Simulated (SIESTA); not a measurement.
Worked example: self-consistent single point of NiSi₂ (I4mm, 3 atoms in the cell) in SIESTA.

Level of theory: GGA PBE, numerical atomic orbitals DZP, PseudoDojo PBE standard norm-conserving potentials (rewritten from UPF to PSML) (SIESTA 5.4.2).

```
CELL_PARAMETERS angstrom
      0.00000     2.69688     2.69688
      2.69688     0.00000     2.69688
      2.69688     2.69688     0.00000
ATOMIC_POSITIONS crystal
  Si 0.25000 0.25000 0.25000
  Si 0.75000 0.75000 0.75000
  Ni 0.00927 0.00927 0.99073
```

Reference input (self-consistent single point, DFT, GGA PBE, numerical atomic orbitals DZP, PseudoDojo PBE standard norm-conserving potentials (rewritten from UPF to PSML)): XC.functional = GGA; XC.authors = PBE; potentials = PseudoDojo PBE standard; PAO.BasisSize = DZP; PAO.EnergyShift = 0.01 Ry; MeshCutoff = 350 Ry; kgrid.MonkhorstPack = 5 5 5; OccupationFunction = MP; OccupationMPOrder = 0; ElectronicTemperature = 100 meV; MaxSCFIterations = 150; SCF.Mixer.Method = Pulay. This run's input differs from it in these lines:

```diff
@@ -29,5 +29,5 @@
 %block kgrid.MonkhorstPack
-    5   0   0  0.0
-    0   5   0  0.0
-    0   0   5  0.0
+   15   0   0  0.5
+    0  15   0  0.5
+    0   0  15  0.5
 %endblock kgrid.MonkhorstPack
```

The program printed (abridged):

```
        iscf     Eharris(eV)        E_KS(eV)     FreeEng(eV)     dDmax    Ef(eV) dHmax(eV)
   scf:    1    -4695.494333    -4766.508048    -4766.510292  1.576200 -2.112747 37.480471
   scf:    2    -4763.420535    -4790.389790    -4790.393951  0.482700 -4.278984 15.641231
   scf:    3    -4797.647640    -4795.328572    -4795.332111  0.110858 -3.746129  3.098161
   scf:    4    -4744.749546    -4779.132806    -4779.135005  0.281629 -2.408157 27.099487
   scf:    5    -4796.943929    -4795.613215    -4795.616973  0.249503 -3.654416  0.741738
   [... 3 lines left out ...]
   scf:    9    -4795.625314    -4795.625355    -4795.629236  0.000590 -3.619332  0.022718
   scf:   10    -4795.625364    -4795.625362    -4795.629246  0.000103 -3.618608  0.006981
   scf:   11    -4795.625362    -4795.625362    -4795.629247  0.000023 -3.618456  0.003849
   scf:   12    -4795.625361    -4795.625362    -4795.629247  0.000025 -3.618297  0.000264
SCF Convergence by DM+H criterion
max |DM_out - DM_in|         :     0.0000245595
max |H_out - H_in|      (eV) :     0.0002640902
SCF cycle converged after 12 iterations

Using DM_out to compute the final energy and forces

siesta: E_KS(eV) =            -4795.6254

siesta: E_KS - E_eggbox =     -4795.6254

siesta: Atomic forces (eV/Ang):
     1    0.003394    0.003394    0.266611
     2   -0.002868   -0.002868    0.260176
     3   -0.000533   -0.000533   -0.531136
   Tot   -0.000006   -0.000006   -0.004350
   Max    0.531136
   Res    0.216261    sqrt( Sum f_i^2 / 3N )
   Max    0.531136    constrained

Stress tensor Voigt[x,y,z,yz,xz,xy] (kbar):      -36.57      -36.57      -35.03       -0.32       -0.32       -0.32
(Free)E + p*V (eV/cell)    -4794.7464
Target enthalpy (eV/cell)    -4795.6292

   [... lines left out ...]
siesta: FreeEng =     -4795.629247
   [... lines left out ...]
siesta:    -0.022825   -0.000200   -0.000202
siesta:    -0.000200   -0.022825   -0.000202
siesta:    -0.000202   -0.000202   -0.021861

siesta: Cell volume =         39.229907 Ang**3

siesta: Pressure (static):
siesta:                Solid            Molecule  Units
siesta:           0.00024510          0.00011745  Ry/Bohr**3
siesta:           0.02250398          0.01078406  eV/Ang**3
siesta:          36.05534398         17.27797276  kBar
```

The run converged in 12 iterations. Against the reference run the free energy falls by 14.9 meV/atom, the pressure goes from 4.27 to 3.61 GPa and the largest force goes from 0.551 to 0.531 eV/Å.

The starting cell has typed, rounded lattice constants, without a prior relaxation at this level. Its lattice was rescaled by up to half a per cent. One atom was moved a little off its site on purpose. Spin polarisation is off. Values carry the incompleteness of an atom-centred basis.

Cost on one core of a shared machine: roughly 2 min.
